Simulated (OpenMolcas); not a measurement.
An OpenMolcas run on [Cu2(μ-Cl)2(Cl)4]2-, a planar model complex in vacuum (2 bridging Cl, bridge angle 100°, metal-metal distance 3.59 Å, Cu–Cl 2.34 Å; typed geometry, not optimised). The input up to the step in question (lines that open with * are notes):

```
&GATEWAY
Coord
8
Angstrom
Cu    -1.794840     0.000000     0.000000
Cu     1.794840     0.000000     0.000000
Cl     0.000000     1.506050     0.000000
Cl     0.000000    -1.506050     0.000000
Cl    -3.442400     1.647560     0.000000
Cl    -3.442400    -1.647560     0.000000
Cl     3.442400     1.647560     0.000000
Cl     3.442400    -1.647560     0.000000
Basis = ANO-RCC-VDZP
Group = NoSym
NoMove
RICD
&SEWARD
* start.h5: active orbitals start as Cu1 3d, Cu2 3d, inactive ones as the lowest guess orbitals orthogonal to them
&RASSCF
FileOrb = start.h5
Spin = 3
NActEl = 18 0 0
Inactive = 72
RAS2 = 10
CIRoot = 25 25 1
Iter = 200 100
OrbListing = nothing
PrWf = 0.1
SDav = 300
>> COPY $Project.JobIph JOBCAS2
* open.h5: natural orbitals of that run's lowest root; the 2 singly occupied ones are active
&RASSCF
FileOrb = open.h5
Spin = 3
NActEl = 2 0 0
Inactive = 80
RAS2 = 2
CIRoot = 1 1 1
Iter = 200 100
OrbListing = nothing
PrWf = 0.1
Thrs = 1.0e-9 1.0e-5 1.0e-5
>> COPY $Project.JobIph JOBCAS3
>> COPY JOBCAS3 $Project.JobIph
&CASPT2
IPEA = 0.0
Imaginary = 0.1
Frozen = 40
MaxIter = 60
PrWf = 0.3
Output = brief
Convergence = 1.0e-8
>> COPY $Project.JobMix JOBPT4
>> COPY JOBCAS3 $Project.JobIph
&CASPT2
IPEA = 0.25
Imaginary = 0.1
Frozen = 40
MaxIter = 60
PrWf = 0.3
Output = brief
Convergence = 1.0e-8
>> COPY $Project.JobMix JOBPT5
>> COPY JOBCAS3 $Project.JobIph
&MCPDFT
Func = T:PBE
&RASSCF
FileOrb = cas3.h5
Spin = 1
NActEl = 2 0 0
Inactive = 80
RAS2 = 2
CIRoot = 1 1 1
Iter = 200 100
OrbListing = nothing
PrWf = 0.1
Thrs = 1.0e-9 1.0e-5 1.0e-5
>> COPY $Project.JobIph JOBCAS7
>> COPY JOBCAS7 $Project.JobIph
&CASPT2
IPEA = 0.0
Imaginary = 0.1
Frozen = 40
MaxIter = 60
PrWf = 0.3
Output = brief
Convergence = 1.0e-8
>> COPY $Project.JobMix JOBPT8
>> COPY JOBCAS7 $Project.JobIph
&CASPT2
IPEA = 0.25
Imaginary = 0.1
Frozen = 40
MaxIter = 60
PrWf = 0.3
Output = brief
Convergence = 1.0e-8
>> COPY $Project.JobMix JOBPT9
>> COPY JOBCAS7 $Project.JobIph
&MCPDFT
Func = T:PBE
&SCF
Charge = -2
UHF
Spin = 3
KSDFT = PBE
PrOrb = 0
Iter = 150
FileOrb = cas3.h5
* bs11.h5: the high-spin orbitals with the unpaired ones on the second metal turned to the other spin
&SCF
Charge = -2
UHF
Spin = 1
KSDFT = PBE
PrOrb = 0
Iter = 150
FileOrb = bs11.h5
&SCF
Charge = -2
UHF
Spin = 3
KSDFT = PBE0
PrOrb = 0
Iter = 150
FileOrb = cas3.h5
```

The trimmed output of the last SCF step:

```
--- Start Module: scf ---

                                                &SCF

   Input section:
      --------------

      Cartesian coordinates in angstrom:
      -----------------------------------------------------
      No.  Label        X            Y            Z
      -----------------------------------------------------
       1   CU1       -1.79484000   0.00000000   0.00000000
       2   CU2        1.79484000   0.00000000   0.00000000
       3   CL3        0.00000000   1.50605000   0.00000000
       4   CL4        0.00000000  -1.50605000   0.00000000
       5   CL5       -3.44240000   1.64756000   0.00000000
       6   CL6       -3.44240000  -1.64756000   0.00000000
       7   CL7        3.44240000   1.64756000   0.00000000
       8   CL8        3.44240000  -1.64756000   0.00000000
      -----------------------------------------------------
      Nuclear repulsion energy = 1743.98367253

   Orbital specifications:
      -----------------------

      Symmetry species               1
                                     a
      Frozen orbitals                0
      Start temperature = 0.500
      End temperature   = 0.010
      Temperature Factor= 0.460
      Deleted orbitals               0
      Total number of orbitals     176
      Number of basis functions    176

      Molecular charge                          -2.000

      The same grid will be used for all iterations.

      DFT functional specifications
      -----------------------------
      Using Libxc version: 6.2.2
      Please cite the following reference:
      S. Lehtola, C. Steigemann, M. J.T. Oliveira, and M. A.L. Marques.,  SoftwareX 7, 1–5 (2018) doi:10.1016/j.softx.2017.11.002

      * PBEH (PBE0)
        - C. Adamo and V. Barone.,  J. Chem. Phys. 110, 6158 (1999) doi:10.1063/1.478522
        - M. Ernzerhof and G. E. Scuseria.,  J. Chem. Phys. 110, 5029 (1999) doi:10.1063/1.478401

Convergence information
                               UHF PBE0       iterations: Energy and convergence statistics

Iter     Tot. PBE0       One-elec.       Two-elec.     Energy      Max Dij or  Max Fij      DNorm      TNorm      AccCon
         Energy          Energy          Energy        Change      Delta Norm

 The total and one-electron energies are shifted by a value of      6000. a.u.

   1   -60.861341365 -6047.641520329  4242.796506432   0.00E+00    2.63E-01*   4.04E-01*    2.06E+01   6.49E+02   None
   2   -59.313296283 -6362.143204498  4558.846235682   1.55E+00*   3.25E-01*   4.70E-01*    1.93E+01   6.77E+02   EDIIS
   3   -45.697566166 -5870.455911269  4080.774672571   1.36E+01*   1.63E-01*   2.12E-01*    1.89E+01   6.31E+02   EDIIS
   4   -77.073608101 -6245.592027033  4424.534746399  -3.14E+01*   7.68E-01*   1.66E-01*    1.80E+01   6.65E+02   EDIIS
   5   -67.300798307 -5981.791662246  4170.507191407   9.77E+00*   2.26E-01*   9.81E-02*    2.28E+01   6.41E+02   EDIIS
   6   -77.856773994 -6163.823781034  4341.983334507  -1.06E+01*   4.93E-01*   9.36E-02*    1.81E+01   6.57E+02   EDIIS
   7   -78.089059046 -6217.612786752  4395.540055173  -2.32E-01*   3.23E-01*   6.00E-02*    1.81E+01   6.63E+02   EDIIS
   8   -78.312001107 -6177.933590136  4355.637916497  -2.23E-01*   2.29E-01*   6.78E-02*    1.81E+01   6.59E+02   EDIIS
   9   -78.307468362 -6205.288764568  4382.997623673   4.53E-03*   1.28E-01*   2.85E-02*    1.81E+01   6.61E+02   EDIIS

       Fermi aufbau procedure completed!
      nOcc(alpha)=   82
      nOcc(beta) =   80

  10   -78.375846569 -6193.154607837  4370.795088735  -6.84E-02*   1.87E-01*   2.51E-02*    1.81E+01   6.60E+02   c2DIIS
  11   -78.370007310 -6188.675002545  4366.321322702   5.84E-03*   3.55E-02*   7.76E-03*    1.81E+01   6.60E+02   c2DIIS
  12   -78.381179434 -6191.147522125  4368.782670158  -1.12E-02*   3.18E-02*   2.88E-03*    1.81E+01   6.60E+02   QNRc2DIIS
  13   -78.380928133 -6192.380971237  4370.016370571   2.51E-04*   3.00E-02*   6.90E-03*    1.81E+01   6.60E+02   QNRc2DIIS
  14   -78.381266004 -6191.403652870  4369.038714333  -3.38E-04*   1.28E-02*   3.69E-04*    1.81E+01   6.60E+02   QNRc2DIIS
  15   -78.381268581 -6191.396528104  4369.031586989  -2.58E-06*   4.19E-03*   3.16E-04*    1.81E+01   6.60E+02   QNRc2DIIS
  16   -78.381272330 -6191.377265773  4369.012320910  -3.75E-06*   7.84E-04    3.69E-05     1.81E+01   6.60E+02   QNRc2DIIS
  17   -78.381272341 -6191.369838516  4369.004893642  -1.06E-08*   3.38E-04    3.56E-05     1.81E+01   6.60E+02   QNRc2DIIS
  18   -78.381272381 -6191.373431701  4369.008486788  -3.97E-08*   1.45E-04    5.56E-06     1.81E+01   6.60E+02   QNRc2DIIS
  19   -78.381272379 -6191.374246015  4369.009301103   1.92E-09*   9.53E-05    1.96E-05     1.81E+01   6.60E+02   QNRc2DIIS
  20   -78.381272381 -6191.373970380  4369.009025465  -2.67E-09*   3.15E-05    3.81E-06     1.81E+01   6.60E+02   QNRc2DIIS
  21   -78.381272382 -6191.373637461  4369.008692546  -2.50E-10    5.72E-06    2.49E-07     1.81E+01   6.60E+02   QNRc2DIIS

       Convergence after  21 Iterations

 *                                             SCF/KS-DFT Program, Final results                                             *
 *                                                       Final Results                                                       *

::    Total KS-DFT energy                           -6078.3812723817
      One-electron energy                          -12191.3736374605
      Two-electron energy                            4369.0086925461
      Nuclear repulsion energy                       1743.9836725327
      Kinetic energy (interpolated)                  6293.8763761791
      Virial theorem                                    0.9657611477
      Total spin, S(S+1)                                2.0053647349
      Total spin, S                                     1.0017871803
      Max non-diagonal density matrix element           0.0000027916
      Max non-diagonal Fock matrix element              0.0000000925

      No orbitals printed

      No orbitals printed

   Molecular charges:
      ------------------

      Mulliken charges per centre
      ---------------------------

                            CU1                     CU2                     CL3                     CL4                     CL5                     CL6
                     alpha        beta       alpha        beta       alpha        beta       alpha        beta       alpha        beta       alpha        beta
      Total       14.5252     13.9533     14.5252     13.9533      8.7671      8.5978      8.7671      8.5978      8.8539      8.7244      8.8539      8.7244
      Total             28.4786                 28.4786                 17.3649                 17.3649                 17.5783                 17.5783

      Charge            0.5214                  0.5214                 -0.3649                 -0.3649                 -0.5783                 -0.5783

                            CL7                     CL8
                     alpha        beta       alpha        beta
      Total        8.8539      8.7244      8.8539      8.7244
      Total             17.5783                 17.5783

      Charge           -0.5783                 -0.5783

      Total electronic charge=  162.000000

      Total            charge=   -2.000000

   Molecular properties:
      ---------------------

      Charge (e):
                      =   -2.0000
      Dipole Moment (debye):
      Origin of the operator (angstrom)=    0.0000    0.0000    0.0000
                   X=  5.0750E-08               Y=  9.5183E-11               Z=  1.7516E-11           Total=  5.0750E-08
      Center of Charge (angstrom)
                     X=   -0.00000001               Y=   -0.00000000               Z=   -0.00000000

--- Stop Module: scf /rc=_RC_ALL_IS_WELL_ ---
```
